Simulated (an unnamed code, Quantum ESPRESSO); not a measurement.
# Nb(100) under a row of overlayers, part 5 of 7

Which overlayers raise and which lower the work function of Nb(100), and does electronegativity predict it?

Quantum ESPRESSO 7.5; plane-wave DFT, LDA, GBRV ultrasoft pseudopotentials; geometry by the unnamed code with PAW datasets.

So far. Step 6 (SCF with pw.x, Si overlayer): The covered face stands at 4.65 eV against 3.86 eV when clean. Step 6 (SCF with pw.x, Si overlayer): Inside the slab this potential holds the local part of the pseudopotentials, which can be repulsive at the nuclei; only its value in the vacuum has a meaning of its own.

### Step 7. Projected density of states, Si overlayer

Input file Si.pdos.in:

```
&projwfc
  prefix = 'Si.esm'
  outdir = './out'
  filpdos = 'Si.pdos'
  Emin = -12.318
  Emax = -0.318
  DeltaE = 0.1
  ngauss = 0
  degauss = 0.01
/
```

Started as:

```bash
$ OMP_NUM_THREADS=1 mpirun -n 4 projwfc.x -in Si.pdos.in > Si.pdos.out
```

Numbers of over 12 decimals in the logs are rounded to 6 here.

The program printed:

```text
[banner, memory and clock lines left out]
Program PROJWFC v.7.5 starts

          URL

     ./out/Si.esm.save/

     IMPORTANT: XC functional enforced from input :
     Exchange-correlation= PZ
                           (   1   1   0   0   0   0   0)
     Any further DFT definition will be discarded
     Please, verify this is what you really want

     negative rho (up, down):  5.442E-03 0.000E+00

     Gaussian broadening (read from input): ngauss,degauss=   0    0.010000

     Calling projwave ....
     one sub-group per band group will be used

     linear algebra parallelized on   4 procs

  Problem Sizes
  natomwfc =           69
  nx       =           35
  nbnd     =           42
  nkstot   =           15
  npwx     =         2117
  nkb      =          108

     Atomic states used for projection
     (read from pseudopotential files):

     state #   1: atom   1 (Nb ), wfc  1 (l=0 m= 1)
     state #   2: atom   1 (Nb ), wfc  2 (l=1 m= 1)
     state #   3: atom   1 (Nb ), wfc  2 (l=1 m= 2)
     state #   4: atom   1 (Nb ), wfc  2 (l=1 m= 3)
     state #   5: atom   1 (Nb ), wfc  3 (l=2 m= 1)
     state #   6: atom   1 (Nb ), wfc  3 (l=2 m= 2)
     state #   7: atom   1 (Nb ), wfc  3 (l=2 m= 3)
     state #   8: atom   1 (Nb ), wfc  3 (l=2 m= 4)
     state #   9: atom   1 (Nb ), wfc  3 (l=2 m= 5)
     state #  10: atom   1 (Nb ), wfc  4 (l=0 m= 1)
     state #  11: atom   1 (Nb ), wfc  5 (l=1 m= 1)
     state #  12: atom   1 (Nb ), wfc  5 (l=1 m= 2)
     state #  13: atom   1 (Nb ), wfc  5 (l=1 m= 3)
     state #  14: atom   2 (Nb ), wfc  1 (l=0 m= 1)
     state #  15: atom   2 (Nb ), wfc  2 (l=1 m= 1)
     state #  16: atom   2 (Nb ), wfc  2 (l=1 m= 2)
     state #  17: atom   2 (Nb ), wfc  2 (l=1 m= 3)
     state #  18: atom   2 (Nb ), wfc  3 (l=2 m= 1)
     state #  19: atom   2 (Nb ), wfc  3 (l=2 m= 2)
     state #  20: atom   2 (Nb ), wfc  3 (l=2 m= 3)
     state #  21: atom   2 (Nb ), wfc  3 (l=2 m= 4)
     state #  22: atom   2 (Nb ), wfc  3 (l=2 m= 5)
     state #  23: atom   2 (Nb ), wfc  4 (l=0 m= 1)
     state #  24: atom   2 (Nb ), wfc  5 (l=1 m= 1)
     state #  25: atom   2 (Nb ), wfc  5 (l=1 m= 2)
     state #  26: atom   2 (Nb ), wfc  5 (l=1 m= 3)
     state #  27: atom   3 (Nb ), wfc  1 (l=0 m= 1)
     state #  28: atom   3 (Nb ), wfc  2 (l=1 m= 1)
     state #  29: atom   3 (Nb ), wfc  2 (l=1 m= 2)
     state #  30: atom   3 (Nb ), wfc  2 (l=1 m= 3)
     state #  31: atom   3 (Nb ), wfc  3 (l=2 m= 1)
     state #  32: atom   3 (Nb ), wfc  3 (l=2 m= 2)
     state #  33: atom   3 (Nb ), wfc  3 (l=2 m= 3)
     state #  34: atom   3 (Nb ), wfc  3 (l=2 m= 4)
     state #  35: atom   3 (Nb ), wfc  3 (l=2 m= 5)
     state #  36: atom   3 (Nb ), wfc  4 (l=0 m= 1)
     state #  37: atom   3 (Nb ), wfc  5 (l=1 m= 1)
     state #  38: atom   3 (Nb ), wfc  5 (l=1 m= 2)
     state #  39: atom   3 (Nb ), wfc  5 (l=1 m= 3)
     state #  40: atom   4 (Nb ), wfc  1 (l=0 m= 1)
     state #  41: atom   4 (Nb ), wfc  2 (l=1 m= 1)
     state #  42: atom   4 (Nb ), wfc  2 (l=1 m= 2)
     state #  43: atom   4 (Nb ), wfc  2 (l=1 m= 3)
     state #  44: atom   4 (Nb ), wfc  3 (l=2 m= 1)
     state #  45: atom   4 (Nb ), wfc  3 (l=2 m= 2)
     state #  46: atom   4 (Nb ), wfc  3 (l=2 m= 3)
     state #  47: atom   4 (Nb ), wfc  3 (l=2 m= 4)
     state #  48: atom   4 (Nb ), wfc  3 (l=2 m= 5)
     state #  49: atom   4 (Nb ), wfc  4 (l=0 m= 1)
     state #  50: atom   4 (Nb ), wfc  5 (l=1 m= 1)
     state #  51: atom   4 (Nb ), wfc  5 (l=1 m= 2)
     state #  52: atom   4 (Nb ), wfc  5 (l=1 m= 3)
     state #  53: atom   5 (Nb ), wfc  1 (l=0 m= 1)
     state #  54: atom   5 (Nb ), wfc  2 (l=1 m= 1)
     state #  55: atom   5 (Nb ), wfc  2 (l=1 m= 2)
     state #  56: atom   5 (Nb ), wfc  2 (l=1 m= 3)
     state #  57: atom   5 (Nb ), wfc  3 (l=2 m= 1)
     state #  58: atom   5 (Nb ), wfc  3 (l=2 m= 2)
     state #  59: atom   5 (Nb ), wfc  3 (l=2 m= 3)
     state #  60: atom   5 (Nb ), wfc  3 (l=2 m= 4)
     state #  61: atom   5 (Nb ), wfc  3 (l=2 m= 5)
     state #  62: atom   5 (Nb ), wfc  4 (l=0 m= 1)
     state #  63: atom   5 (Nb ), wfc  5 (l=1 m= 1)
     state #  64: atom   5 (Nb ), wfc  5 (l=1 m= 2)
     state #  65: atom   5 (Nb ), wfc  5 (l=1 m= 3)
     state #  66: atom   6 (Si ), wfc  1 (l=0 m= 1)
     state #  67: atom   6 (Si ), wfc  2 (l=1 m= 1)
     state #  68: atom   6 (Si ), wfc  2 (l=1 m= 2)
     state #  69: atom   6 (Si ), wfc  2 (l=1 m= 3)

[... projections of each state ...]
Lowdin Charges:

     Atom #   1: total charge =  12.8901, s =  2.3039,
     Atom #   1: total charge =  12.8901, p =  6.6156, pz=  2.1422, px=  2.2367, py=  2.2367,
     Atom #   1: total charge =  12.8901, d =  3.9706, dz2=  0.7716, dxz=  0.7957, dyz=  0.7957, dx2-y2=  0.7934, dxy=  0.8142,
     Atom #   2: total charge =  13.0940, s =  2.2071,
     Atom #   2: total charge =  13.0940, p =  6.7966, pz=  2.2727, px=  2.2620, py=  2.2620,
     Atom #   2: total charge =  13.0940, d =  4.0903, dz2=  0.7275, dxz=  0.8972, dyz=  0.8972, dx2-y2=  0.6741, dxy=  0.8942,
     Atom #   3: total charge =  13.0207, s =  2.1863,
     Atom #   3: total charge =  13.0207, p =  6.7204, pz=  2.2508, px=  2.2348, py=  2.2348,
     Atom #   3: total charge =  13.0207, d =  4.1140, dz2=  0.6956, dxz=  0.9003, dyz=  0.9003, dx2-y2=  0.7509, dxy=  0.8668,
     Atom #   4: total charge =  13.0474, s =  2.1920,
     Atom #   4: total charge =  13.0474, p =  6.7670, pz=  2.2599, px=  2.2536, py=  2.2536,
     Atom #   4: total charge =  13.0474, d =  4.0884, dz2=  0.6798, dxz=  0.8999, dyz=  0.8999, dx2-y2=  0.7188, dxy=  0.8901,
     Atom #   5: total charge =  13.5100, s =  2.2358,
     Atom #   5: total charge =  13.5100, p =  6.8988, pz=  2.2724, px=  2.3132, py=  2.3132,
     Atom #   5: total charge =  13.5100, d =  4.3754, dz2=  0.7235, dxz=  0.9374, dyz=  0.9374, dx2-y2=  0.7758, dxy=  1.0013,
     Atom #   6: total charge =   3.3476, s =  1.0218,
     Atom #   6: total charge =   3.3476, p =  2.3258, pz=  0.7246, px=  0.8006, py=  0.8006,
     Atom #   6: total charge =   3.3476, d =  0.0000, dz2=  0.0000, dxz=  0.0000, dyz=  0.0000, dx2-y2=  0.0000, dxy=  0.0000,
     Spilling Parameter:   0.0013

Note: The following floating-point exceptions are signalling: IEEE_DIVIDE_BY_ZERO IEEE_UNDERFLOW_FLAG
Note: The following floating-point exceptions are signalling: IEEE_DIVIDE_BY_ZERO IEEE_UNDERFLOW_FLAG
Note: The following floating-point exceptions are signalling: IEEE_DIVIDE_BY_ZERO IEEE_UNDERFLOW_FLAG
Note: The following floating-point exceptions are signalling: IEEE_DIVIDE_BY_ZERO IEEE_UNDERFLOW_FLAG
```

Numbers from this step:

| Property | Result |
| --- | --- |
| spilling of the projection | 0.0013 |

Projected DOS an atom over height of the atomic layer and energy from the Fermi level. Columns are the atomic layers from the bottom up.

Values in states/eV, 22 rows by 6 columns, each cell a mean:
```
1.70 0.60 0.79 0.63 1.14 0.45
2.06 0.51 0.58 0.42 0.41 0.32
3.32 1.10 0.84 1.02 0.93 0.72
1.33 0.88 1.10 1.27 1.20 0.58
1.72 1.21 1.62 1.41 1.38 0.47
1.68 1.49 1.67 1.61 1.22 0.45
1.58 1.52 1.47 1.90 1.37 0.38
1.46 1.75 1.28 1.05 0.98 0.52
0.99 1.16 0.78 0.70 0.72 0.34
1.28 1.61 1.33 1.21 1.58 0.91
0.69 1.21 1.32 1.09 1.32 0.79
0.38 0.61 0.69 0.66 0.78 0.56
0.12 0.19 0.21 0.25 0.38 0.29
0.06 0.10 0.11 0.13 0.18 0.16
0.08 0.12 0.11 0.08 0.05 0.03
0.04 0.06 0.06 0.04 0.01 0.00
0.00 0.00 0.00 0.00 0.00 0.00
0.00 0.00 0.00 0.00 0.00 0.00
0.00 0.00 0.00 0.00 0.01 0.01
0.00 0.00 0.00 0.12 0.70 0.76
0.00 0.00 0.00 0.11 0.57 0.59
0.00 0.00 0.00 0.04 0.18 0.18
```
Columns: height of the atomic layer (Å) from -3.87 to 3.87 (not evenly spaced); rows upwards: energy from the Fermi level (eV) from -8 to 1.2.

The atomic orbitals miss 0.1 % of the occupied states; for empty states the projections can miss much more.

### Step 8. Geometry from the unnamed code, Sn overlayer

Level of this step: plane-wave DFT, PBE, unnamed-code PAW (unnamed code).

System of this step: Nb(100), 5 layers, one monolayer of Sn on hollow sites. The cell holds 6 atoms: 5 Nb and 1 Sn. Cell: a = 3.300 Å, b = 3.300 Å, c = 25.600 Å, α = 90.0°, β = 90.0°, γ = 90.0°. It derives from Nb. Vacuum lies along c.

Input file input.yaml:

```yaml
crystal:
  lattice:
    - [3.3, 0.0, 0.0]
    - [0.0, 3.3, 0.0]
    - [0.0, 0.0, 25.6]
  atoms:
    - { symbol: Nb, position: [0.0, 0.0, 0.32421875] }
    - { symbol: Nb, position: [0.5, 0.5, 0.388671875] }
    - { symbol: Nb, position: [0.0, 0.0, 0.453125] }
    - { symbol: Nb, position: [0.5, 0.5, 0.517578125] }
    - { symbol: Nb, position: [0.0, 0.0, 0.58203125] }
    - { symbol: Sn, position: [0.5, 0.5, 0.6575331109] }
kpoints:
  mp_grid: { grid: [8, 8, 1] }
hamiltonian:
  xc: pbe
scf:
  occupations: { method: fermi_dirac, width: 0.1 }
  convergence: { dr2_threshold: 1.0e-08 }
efield:
  axis: 3
  dipole_correction: true
  ramp_position: 0.97
  ramp_width: 0.04
relax:
  f_tol: 0.01
  constraints: [{ sites: [0, 1, 2] }]
output:
  write_potential: true
  write_density: true
  volumetric_format: npy
```

Started as:

```bash
$ dft run input.yaml --threads 4 --pin off --max-ram 8192MiB --backend cpu --events-out ev --progress --plain --runs-dir out
```

The program printed:

```text
[...]
Crystal: 6 atoms, lattice volume = 278.784 Å³
Basis set: ecut = 420 eV, 5549 PW (Γ), exchange–correlation on 48×48×360 points (8 copies of the dense FFT grid, shifted against one another)
Bands: 48, of which v1, the nominal top of the filled ones, is band 40 counted from 1 (39 counted from 0)
Symmetry: 8 space group operations
[...]
F+E_penalty+E_count = -28783.62714978 eV   max|allowed force component| = 1.062e-3 eV/Å
  atoms:
    - { symbol: Nb, position: [0.0, 0.0, 0.32421875] }
    - { symbol: Nb, position: [0.5, 0.5, 0.388672] }
    - { symbol: Nb, position: [0.0, 0.0, 0.453125] }
    - { symbol: Nb, position: [0.5, 0.5, 0.518674] }
    - { symbol: Nb, position: [0, 0.0, 0.578312] }
    - { symbol: Sn, position: [0.5, 0.5, 0.649158] }
[key lines of the parts left out:]
SCF converged after 7 iterations
Free energy (F): -28783.627150 eV
Fermi energy:    4.659156 eV
Dipole field:    D = -0.015322 V/Å  (p = -0.023606 e·Å, saw-weighted, corrected)
Work function:   Φ+ = 4.1038 eV   Φ− = 3.7116 eV
```

Elapsed: 26 s, on 4 threads; peak memory 0.69 GiB; 1.7 min of CPU time.

The steps of the relaxation:

| step | energy less that of the first step (eV) | largest force component (eV/Å) |
| --- | --- | --- |
| 1 | 0.0000 | 0.8125 |
| 2 | 0.0056 | 1.2819 |
| 3 | -0.0630 | 0.2309 |
| 4 | -0.0755 | 0.1858 |
| 5 | -0.0774 | 0.0615 |
| 6 | -0.0777 | 0.0011 |

Relaxation step 2 was tried and not accepted.

Forces are held to the 8 operations that the run works with; a distortion that breaks them can't arise in this run.

The atoms that moved most (Å):

| atom | dx | dy | dz | length |
| --- | --- | --- | --- | --- |
| Sn6 | 0.000 | 0.000 | -0.214 | 0.214 |
| Nb5 | 0.000 | 0.000 | -0.095 | 0.095 |
| Nb4 | 0.000 | 0.000 | 0.028 | 0.028 |

Final coordinates:

```cif
data_structure
_symmetry_space_group_name_H-M 'P 1'
_symmetry_Int_Tables_number 1
_cell_length_a 3.3000
_cell_length_b 3.3000
_cell_length_c 25.6000
_cell_angle_alpha 90.000
_cell_angle_beta 90.000
_cell_angle_gamma 90.000
_cell_volume 278.78
loop_
_atom_site_label
_atom_site_type_symbol
_atom_site_fract_x
_atom_site_fract_y
_atom_site_fract_z
_atom_site_occupancy
Nb1 Nb 0.00000 0.00000 0.32422 1
Nb2 Nb 0.50000 0.50000 0.38867 1
Nb3 Nb 0.00000 0.00000 0.45313 1
Nb4 Nb 0.50000 0.50000 0.51867 1
Nb5 Nb 0.00000 0.00000 0.57831 1
Sn6 Sn 0.50000 0.50000 0.64916 1
```

The relaxation lowers the energy by 13 meV an atom. Held were the atoms numbered 1, 2 and 3; the forces quoted are those on the free ones.

This step gave:

```
free energy                     : -28783.6271 eV
energy at zero smearing         : -28783.5092 eV
smearing term TS                : 0.2358 eV
Fermi energy                    : 4.659 eV
work function of the upper face : 4.104 eV
work function of the lower face : 3.712 eV
dipole along the normal         : -0.02361 e·Å
```

### Step 9. SCF with pw.x, Sn overlayer

Level of this step: plane-wave DFT, LDA, GBRV ultrasoft pseudopotentials (Quantum ESPRESSO 7.5).

Input file Sn.esm.in:

```
&control
  prefix = 'Sn.esm'
  outdir = './out'
  pseudo_dir = './pseudo'
  calculation = 'scf'
  tprnfor = .true.
/
&system
  ibrav = 0
  nat = 6
  ntyp = 2
  ecutwfc = 40
  ecutrho = 200
  occupations = 'smearing'
  smearing = 'mv'
  degauss = 0.02
  assume_isolated = 'esm'
  esm_bc = 'bc1'
/
&electrons
  conv_thr = 1e-07
  mixing_beta = 0.4
  electron_maxstep = 120
  mixing_mode = 'local-TF'
/
ATOMIC_SPECIES
  Nb  92.9064  nb_lda_v1.uspp.F.UPF
  Sn  118.7100  sn_lda_v1.4.uspp.F.UPF
CELL_PARAMETERS angstrom
  3.30000000000000 0.00000000000000 0.00000000000000
  0.00000000000000 3.30000000000000 0.00000000000000
  0.00000000000000 0.00000000000000 25.60000000000000
ATOMIC_POSITIONS crystal
  Nb  0.000000000000 0.000000000000 -0.162469556229
  Nb  0.500000000000 0.500000000000 -0.098016431229
  Nb  0.000000000000 0.000000000000 -0.033563306229
  Nb  0.500000000000 0.500000000000 0.031985702054
  Nb  -0.000000000000 0.000000000000 0.091623723034
  Sn  0.500000000000 0.500000000000 0.162469556229
K_POINTS automatic
  8 8 1 0 0 0
```

Started as:

```bash
$ OMP_NUM_THREADS=1 mpirun -n 4 pw.x -nk 4 -in Sn.esm.in > Sn.esm.out
```

The program printed:

```text
[banner, memory and clock lines left out]
Program PWSCF v.7.5 starts

          URL

     Message from routine setup:
     using ibrav=0 with symmetry is DISCOURAGED, use correct ibrav instead

     G-vector sticks info

     bravais-lattice index     =            0
     lattice parameter (alat)  =       6.2361  a.u.
     unit-cell volume          =    1881.3277 (a.u.)^3
     number of atoms/cell      =            6
     number of atomic types    =            2
     number of electrons       =        79.00
     number of Kohn-Sham states=           48
     kinetic-energy cutoff     =      40.0000  Ry
     charge density cutoff     =     200.0000  Ry
     scf convergence threshold =      1.0E-07
     mixing beta               =       0.4000
     number of iterations used =            8  local-TF  mixing
     Exchange-correlation=  SLA  PZ   NOGX NOGC
                           (   1   1   0   0   0   0   0)

     Effective Screening Medium Method
     Boundary Conditions: Vacuum-Slab-Vacuum
     total charge in unit cell        =   0.0000
     grid points for fit at edges     =        4

     celldm(1)=   6.236096  celldm(2)=   0.000000  celldm(3)=   0.000000
     celldm(4)=   0.000000  celldm(5)=   0.000000  celldm(6)=   0.000000

     crystal axes: (cart. coord. in units of alat)
               a(1) = (   1.000000   0.000000   0.000000 )
               a(2) = (   0.000000   1.000000   0.000000 )
               a(3) = (   0.000000   0.000000   7.757576 )

     reciprocal axes: (cart. coord. in units 2 pi/alat)
               b(1) = (  1.000000  0.000000  0.000000 )
               b(2) = (  0.000000  1.000000  0.000000 )
               b(3) = (  0.000000  0.000000  0.128906 )

     PseudoPot. # 1 for Nb read from file:
     ./pseudo/nb_lda_v1.uspp.F.UPF
     Pseudo is Ultrasoft + core correction, Zval = 13.0
     Generated by new atomic code, or converted to UPF format
     Using radial grid of  887 points,  6 beta functions with:
                l(1) =   0
                l(2) =   0
                l(3) =   1
                l(4) =   1
                l(5) =   2
                l(6) =   2
     Q(r) pseudized with  6 coefficients,  rinner =    1.000   1.000   1.000
                                                       1.000   1.000

     PseudoPot. # 2 for Sn read from file:
     ./pseudo/sn_lda_v1.4.uspp.F.UPF
     Pseudo is Ultrasoft + core correction, Zval = 14.0
     Generated by new atomic code, or converted to UPF format
     Using radial grid of  891 points,  6 beta functions with:
                l(1) =   0
                l(2) =   0
                l(3) =   1
                l(4) =   1
                l(5) =   2
                l(6) =   2
     Q(r) pseudized with  8 coefficients,  rinner =    1.350   1.350   1.350
                                                       1.350   1.350

[...]
Davidson diagonalization with overlap
     ethr =  7.40E-04,  avg # of iterations =  1.1

     negative rho (up, down):  2.081E-04 0.000E+00

     total energy              =    -750.48557278 Ry
     estimated scf accuracy    <       2.28364119 Ry

     iteration #114     ecut=    40.00 Ry     beta= 0.40
     Davidson diagonalization with overlap
     ethr =  7.40E-04,  avg # of iterations =  1.0

     negative rho (up, down):  1.047E-01 0.000E+00

     total energy              =    -748.89690261 Ry
     estimated scf accuracy    <       2.18313985 Ry

     iteration #115     ecut=    40.00 Ry     beta= 0.40
     Davidson diagonalization with overlap
     c_bands:  4 eigenvalues not converged
     c_bands:  3 eigenvalues not converged
     c_bands:  5 eigenvalues not converged
     ethr =  7.40E-04,  avg # of iterations = 34.7

     negative rho (up, down):  7.878E-02 0.000E+00

     total energy              =    -750.14913248 Ry
     estimated scf accuracy    <      46.42974912 Ry

     iteration #116     ecut=    40.00 Ry     beta= 0.40
     Davidson diagonalization with overlap
     ethr =  7.40E-04,  avg # of iterations =  3.4

     negative rho (up, down):  3.383E-02 0.000E+00

     total energy              =    -749.17575352 Ry
     estimated scf accuracy    <      44.09181330 Ry

     iteration #117     ecut=    40.00 Ry     beta= 0.40
     Davidson diagonalization with overlap
     ethr =  7.40E-04,  avg # of iterations = 10.2

     negative rho (up, down):  1.958E-01 0.000E+00

     total energy              =    -750.69066452 Ry
     estimated scf accuracy    <      18.17260624 Ry

     iteration #118     ecut=    40.00 Ry     beta= 0.40
     Davidson diagonalization with overlap
     c_bands:  3 eigenvalues not converged
     ethr =  7.40E-04,  avg # of iterations = 39.5

     negative rho (up, down):  6.894E-06 0.000E+00

     total energy              =    -702.70757622 Ry
     estimated scf accuracy    <     470.16592323 Ry

     iteration #119     ecut=    40.00 Ry     beta= 0.40
     Davidson diagonalization with overlap
     c_bands:  4 eigenvalues not converged
     c_bands:  4 eigenvalues not converged
     c_bands:  5 eigenvalues not converged
     c_bands:  5 eigenvalues not converged
     ethr =  7.40E-04,  avg # of iterations = 22.8

     negative rho (up, down):  2.889E-03 0.000E+00

     total energy              =    -751.55338068 Ry
     estimated scf accuracy    <       1.54093641 Ry

     iteration #120     ecut=    40.00 Ry     beta= 0.40
     Davidson diagonalization with overlap
     c_bands:  2 eigenvalues not converged
     c_bands:  2 eigenvalues not converged
     ethr =  7.40E-04,  avg # of iterations = 11.7

     negative rho (up, down):  3.677E-04 0.000E+00

     total energy              =    -751.07454351 Ry
     estimated scf accuracy    <       2.50268412 Ry

     End of self-consistent calculation

     convergence NOT achieved after 120 iterations: stopping

     XML data file, charge density

Note: The following floating-point exceptions are signalling: IEEE_DIVIDE_BY_ZERO IEEE_UNDERFLOW_FLAG
Note: The following floating-point exceptions are signalling: IEEE_DIVIDE_BY_ZERO IEEE_UNDERFLOW_FLAG
Note: The following floating-point exceptions are signalling: IEEE_DIVIDE_BY_ZERO IEEE_UNDERFLOW_FLAG
Note: The following floating-point exceptions are signalling: IEEE_DIVIDE_BY_ZERO IEEE_UNDERFLOW_FLAG
```

The run ended without convergence. The estimated SCF accuracy went from 2.91e+03 Ry in the first cycle kept to 0.585 Ry at best and 2.5 Ry in the last.

More iterations help only where the error still falls; otherwise the mixing, the start or the set-up has to change.

(Continued in part 6 of 7.)

[Logs are printed without paths, hosts, clocks, repeated set-up lines and the standing remarks that a program may print on its own settings, such as how far it seeks lower states.]

[Hosts, paths, dates, database ids (printed as entryN), source tags and the programs' standing remarks are cut or masked in the printed files.]

[Maps of the electrostatic potential energy from the unnamed code leave out the sawtooth potential of an applied field or a dipole correction, so their vacuum need not be flat; planar profiles and work functions include it.]
